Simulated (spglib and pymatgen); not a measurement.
```yaml
crystal:
  lattice:
    - [2.77630, 1.60290, 8.55847]
    - [-2.77630, 1.60290, 8.55847]
    - [0.00000, -3.20580, 8.55847]
  atoms:
    - { symbol: Ca, position: [0.00000, 0.00000, 0.00000] }
    - { symbol: Ca, position: [0.14318, 0.14318, 0.14318] }
    - { symbol: Ca, position: [0.85682, 0.85682, 0.85682] }
    - { symbol: Al, position: [0.50000, 0.50000, 0.50000] }
    - { symbol: Al, position: [0.57829, 0.07303, 0.57829] }
    - { symbol: Al, position: [0.42171, 0.92697, 0.42171] }
    - { symbol: Al, position: [0.57829, 0.57829, 0.07303] }
    - { symbol: Al, position: [0.42171, 0.42171, 0.92697] }
    - { symbol: Al, position: [0.07303, 0.57829, 0.57829] }
    - { symbol: Al, position: [0.92697, 0.42171, 0.42171] }
    - { symbol: Cu, position: [0.33484, 0.33484, 0.33484] }
    - { symbol: Cu, position: [0.66516, 0.66516, 0.66516] }
```

### Question
Give the reciprocal lattice vectors (with 2π) and the volume of the Brillouin zone.

### Answer
rows in 1/Å:
```
 1.1316   0.6533   0.2447
-1.1316   0.6533   0.2447
 0.0000  -1.3066   0.2447
```

Zone volume 1.085 Å⁻³.

### Question
Reduce the Γ-centred 5×5×5 Monkhorst–Pack mesh by symmetry and time reversal: how many points are left?

### Answer
19 of 125.

Structure: Materials Project mp-10876, relaxed with DFT. Worked out with spglib and pymatgen to 0.01 Å.
